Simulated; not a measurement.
Output of an unnamed-code run (abridged):

```
WARN dft: RAYON_NUM_THREADS=1 ignored (pool sized by the plan → 1); use --threads N
Pseudopotentials: kind: paw
Pseudopotential: Sn, paw, valence charge 14
Pseudopotential: Se, paw, valence charge 16
Crystal: 4 atoms, lattice volume = 310.684 Å³
Basis set: ecut = 420 eV, 6033 PW (Γ), exchange–correlation on 60×60×240 points (8 copies of the dense FFT grid, shifted against one another)
Bands: 36, of which v1, the nominal top of the filled ones, is band 30 counted from 1 (29 counted from 0)
Symmetry: 16 space group operations
Space group: P4/nmm (ITA 129), of the structure as read, at distance tolerance 6.8e-5 Å
k-points: 6 of 25
PAW frozen core: Sn, regenerated for the run's functional, and the local potential with it
PAW frozen core: Se, regenerated for the run's functional, and the local potential with it
Initial density: superposition of atomic densities (neutral atoms: chi_scale 0, normalization atom), corrected by the library's trained network
Initial wavefunctions: pseudopotential atomic-orbital guess
Eigensolver: davidson
Functional: x = pbesol(κ = 0.804, μ = 0.12345679012345678), c = pbesol(β = 0.046)
SCF iter   1: F=—  HF=-22749.305303 eV  |F-HF|=—  |Δ(HF+E_count)|=         —  Δρ=1.48e-3  dr2=1.68e-2  ethr=1.77e-3  ⟨swp⟩=7.7  Hψ=944  notcnv=0
all-band conjugate gradients solve this SCF's bands
preconditioner: auto → Resta (q_TF=auto, 2.074 Å⁻¹)
SCF iter   2: F=—  HF=-22749.300016 eV  |F-HF|=—  |Δ(HF+E_count)|=   5.29e-3  Δρ=7.81e-4  dr2=2.67e-3  ethr=2.79e-5  ⟨swp⟩=2.0  Hψ=330  notcnv=0  defer=4
SCF iter   3: F=—  HF=-22749.299841 eV  |F-HF|=—  |Δ(HF+E_count)|=   1.75e-4  Δρ=2.40e-4  dr2=4.71e-4  ethr=4.45e-6  ⟨swp⟩=2.0  Hψ=345  notcnv=0  defer=4
SCF iter   4: F=—  HF=-22749.299822 eV  |F-HF|=—  |Δ(HF+E_count)|=   1.86e-5  Δρ=9.84e-5  dr2=3.00e-5  ethr=7.85e-7  ⟨swp⟩=2.0  Hψ=267  notcnv=0  defer=4
SCF iter   5: F=—  HF=-22749.299820 eV  |F-HF|=—  |Δ(HF+E_count)|=   2.52e-6  Δρ=3.38e-5  dr2=3.17e-6  ethr=5.00e-8  ⟨swp⟩=2.0  Hψ=395  notcnv=0  defer=4
SCF iter   6: F=—  HF=-22749.299817 eV  |F-HF|=—  |Δ(HF+E_count)|=   2.45e-6  Δρ=4.33e-6  dr2=1.21e-7  ethr=5.28e-9  ⟨swp⟩=2.0  Hψ=392  notcnv=0  defer=4
SCF iter   7: F=-22749.299817 eV  HF=-22749.299818 eV  |F-HF|=7.12e-8  |Δ(HF+E_count)|=   9.60e-8  Δρ=3.68e-6  dr2=8.15e-8  ethr=1.67e-10  ⟨swp⟩=10.0  Hψ=972  notcnv=0
SCF 1 converged in 7 iterations: F = -22749.299817 eV  dr2 = 8.15e-8
SCF converged after 7 iterations
Free energy (F): -22749.299817 eV
Harris-Foulkes:  -22749.299818 eV  (|F-HF|=7.12e-8)
Internal energy: -22749.299763 eV  (E = F + TS)
E sigma→0 (E₀):  -22749.299790 eV
Entropy (-TS):   -0.000055 eV (-0.014 meV/atom)
Fermi energy:    0.596404 eV
--- Per-component energies (eV) ---
  E_band       = -1462.527125
  E_kinetic    = 606.983845
  E_local      = -31350.234863  (includes V_loc(G=0)·N_el)
  E_nonlocal   = -1247.512768
  E_hartree    = 15590.313419
  E_xc         = -965.503419
  E_vxc        = -389.582656  (∫ρ·V_xc dr)
  E_paw        = -11859.121163  (= ΣΔE_a)
  E_vpaw       = -262.821601  (= ΣTr[D̂ρ^β])
  E_aug_tail   = -0.001219  (compensation charges beyond the density's cutoff)
  E_ewald      = 6473.189825
  E_core_change = 2.586580  (= ΣΔE_core)
  E_smearing   = -0.000055  (= −TS)
  E_closure    = 0.000000  (closes the sum)
  Σ components = -22749.299817   (vs F -22749.299817, Δ=0.00e0)
--- Forces (eV/Å), atoms counted from 1 ---
  atom   1  Sn     0.00000000     0.00000000     0.15481813
  atom   2  Sn     0.00000000     0.00000000    -0.15481813
  atom   3  Se     0.00000000     0.00000000     0.00677659
  atom   4  Se    -0.00000000     0.00000000    -0.00677659
  max |Σ_I F_I| component: 2.86e-17 eV/Å
--- Stress (GPa, compression-positive) ---
       -0.730833      -0.000000       0.000000
       -0.000000      -0.730833      -0.000000
        0.000000      -0.000000      -0.216014
  P = ⅓ Tr σ = -0.5592 GPa (-5.592 kbar)
  The stress holds the Pulay correction. Without it, at fixed plane waves, as pw.x and ABINIT print it: P = -0.5689 GPa
--- Band table (eV; the first three rows and the last of 6) ---
  k-point 0: bands = ["-47.0911", "-47.0910", "-47.0893", "-47.0893", "-47.0855", "-47.0854", "-47.0839", "-47.0839", "-47.0837", "-47.0837", "-21.0551", "-21.0498", "-21.0473", "-21.0406", "-21.0406", "-21.0134", "-21.0098", "-21.0098", "-20.9962", [...]
  k-point 1: bands = ["-47.0911", "-47.0910", "-47.0893", "-47.0893", "-47.0855", "-47.0854", "-47.0839", "-47.0839", "-47.0837", "-47.0837", "-21.0518", "-21.0493", "-21.0473", "-21.0441", "-21.0358", "-21.0139", "-21.0095", "-21.0079", "-20.9985", [...]
  k-point 2: bands = ["-47.0911", "-47.0910", "-47.0893", "-47.0892", "-47.0855", "-47.0854", "-47.0839", "-47.0839", "-47.0838", "-47.0838", "-21.0521", "-21.0502", "-21.0465", "-21.0445", "-21.0250", "-21.0169", "-21.0073", "-21.0038", "-21.0031", [...]
  k-point 5: bands = ["-47.0911", "-47.0911", "-47.0892", "-47.0892", "-47.0854", "-47.0854", "-47.0840", "-47.0840", "-47.0837", "-47.0837", "-21.0650", "-21.0649", "-21.0359", "-21.0353", "-21.0149", "-21.0146", "-21.0145", "-21.0108", "-20.9979", [...]
```

The structure:

```xyz
4
Lattice="4.2982 0.0000 0.0000 0.0000 4.2982 0.0000 0.0000 0.0000 16.8170" Properties=species:S:1:pos:R:3 pbc="T T T"
Sn     2.1491     0.0000     7.0000
Sn     0.0000     2.1491     9.8170
Se     2.1491     0.0000     9.6877
Se     0.0000     2.1491     7.1293
```

Problem. What input produced this log?

Solution. Other spellings and defaults could give the same log, and not every line can be read from it. The input that was run (DFT, PBEsol, plane waves, default PAW files made with PBE):

Input for the unnamed code:
```yaml
# SnSe
crystal:
  lattice:
    - [4.298186, 0.000000, 0.000000]
    - [0.000000, 4.298186, 0.000000]
    - [0.000000, 0.000000, 16.816997]
  atoms:
    - { symbol: Sn, position_ang: [2.149093, 0.000000, 7.000008] }
    - { symbol: Sn, position_ang: [0.000000, 2.149093, 9.816989] }
    - { symbol: Se, position_ang: [2.149093, 0.000000, 9.687700] }
    - { symbol: Se, position_ang: [0.000000, 2.149093, 7.129297] }
basis:
  ecutwfc: 420.0 eV
kpoints:
  mp_grid:
    grid: [5, 5, 1]
hamiltonian:
  xc: pbesol
  pseudopotentials:
    kind: paw
scf:
  occupations:
    method: fermi_dirac
    width: 0.05 eV
output:
  forces: true
  eigenvalues: true
  stress: true
```

The starting cell comes from a database of computed structures (which also holds hypothetical and non-ambient phases and stackings), without a prior relaxation at this level. The slab is cut from that crystal, and its faces are unrelaxed. Its lattice was rescaled by up to half a per cent. Spin polarisation is off, though cut faces can carry moments; a gap of a slab can lie between surface states.

The unnamed code is a program for electronic structure.
